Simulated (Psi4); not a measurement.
Psi4 input (wB97X-D/6-31G*):

```
memory 1500 MB

molecule {
1 2
C    -1.73210000   -0.03807900    0.20717400
C    -0.41943800   -0.00922100    0.05016800
Cl    0.55798300   -1.43856200    0.04393500
Cl    0.46903200    1.46114000   -0.16677500
H    -2.30348900    0.87811500    0.20466800
H    -2.24654600   -0.97814600    0.33955500
symmetry c1
no_reorient
no_com
}

set {
  basis 6-31G*
  reference uks
  scf_type pk
  dft_radial_points 99
  dft_spherical_points 590
  e_convergence 1e-8
  d_convergence 1e-7
  maxiter 150
}

e = energy('wb97x-d')
print_out(f'\nFINAL {e:.10f} DIPOLE {variable("CURRENT DIPOLE")[0]:.6f} {variable("CURRENT DIPOLE")[1]:.6f} {variable("CURRENT DIPOLE")[2]:.6f}\n')
```

From the output:

```

      24A     -0.378297    25A     -0.167126    26A     -0.154678
      27A     -0.119829    28A      0.003189    29A      0.080638
      30A      0.119036    31A      0.177780    32A      0.240150
      33A      0.290886    34A      0.292144    35A      0.299377
      36A      0.308881    37A      0.350063    38A      0.356315
      39A      0.377698    40A      0.400754    41A      0.468046
      42A      0.498363    43A      0.533958    44A      0.618933
      45A      0.670297    46A      0.674006    47A      0.680278
      48A      0.705817    49A      0.706587    50A      0.713165
      51A      0.793533    52A      0.794952    53A      0.814009
      54A      0.897090    55A      0.941825    56A      0.951168
      57A      1.120212    58A      1.177043    59A      1.285475
      60A      1.376231    61A      1.678454    62A      1.755545
      63A      1.798328    64A      1.877649    65A      2.091550
      66A      2.160788    67A      2.434124    68A      2.502226
      69A      3.824768    70A      3.997021    71A      4.134966
      72A      4.195631

    Final Occupation by Irrep:
              A
    DOCC [    23 ]
    SOCC [     1 ]
    NA   [    24 ]
    NB   [    23 ]

  @UKS Final Energy:  -997.35195266275798

   => Energetics <=

    Nuclear Repulsion Energy =            189.8526239860612748
    One-Electron Energy =               -1739.6418167926349270
    Two-Electron Energy =                 601.5003788167555285
    DFT Exchange-Correlation Energy =     -49.0620407116620498
    Empirical Dispersion Energy =          -0.0010979612777813
    VV10 Nonlocal Energy =                  0.0000000000000000
    Total Energy =                       -997.3519526627579808

  UHF NO Occupations:
  HONO-2 :   22  A 1.9996067
  HONO-1 :   23  A 1.9979798
  HONO-0 :   24  A 1.0000000
  LUNO+0 :   25  A 0.0020202
  LUNO+1 :   26  A 0.0003933
  LUNO+2 :   27  A 0.0001077
  LUNO+3 :   28  A 0.0001024

Computation Completed

Properties will be evaluated at   0.000000,   0.000000,   0.000000 [a0]

Properties computed using the SCF density matrix

 Multipole Moments:

 ------------------------------------------------------------------------------------
     Multipole            Electronic (a.u.)      Nuclear  (a.u.)        Total (a.u.)
 ------------------------------------------------------------------------------------

 L = 1.  Multiply by 2.5417464519 to convert [e a0] to [Debye]
 Dipole X            :         -1.4358481           -0.0000151           -1.4358632
 Dipole Y            :         -0.0315567           -0.0000094           -0.0315662
 Dipole Z            :          0.1717507           -0.0000094            0.1717413
 Magnitude           :                                                    1.4464421

 ------------------------------------------------------------------------------------

FINAL -997.3519526628 DIPOLE -1.435863 -0.031566 0.171741

*** Psi4 exiting successfully. Buy a developer a beer!
```

The dipole moment of an ion depends on the origin.

The geometry given is a B3LYP-D3(BJ)/def2-TZVP minimum of the species of charge 0 and multiplicity 1, not of this state.
